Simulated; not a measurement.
C3H7O, SMILES C(C)(O)[CH2], multiplicity 2.

Geometry: PBE0-D3(BJ)/def2-SVP. The isomer is the one that the SMILES or the coordinates give; other isomers of the formula were not compared. One conformer was computed; it need not be the lowest.

Two levels are set side by side: PBE/def2-TZVPD and PBE0/def2-TZVPD. Energy differences of separate SCF runs at the same geometry; the states with an electron removed or added have multiplicity 1 and 1. Differences are taken from unrounded values.

```
quantity                         PBE0
-------------------------------  ----
vertical ionisation energy (eV)  8.79
```

**Question.** What does PBE give, and how far is it from PBE0? (The exact figures need the calculation; the answer reports its results.)

**Answer.** 
| quantity | PBE | PBE minus PBE0 |
|---|---|---|
| vertical ionisation energy (eV) | 8.54 | -0.25 |
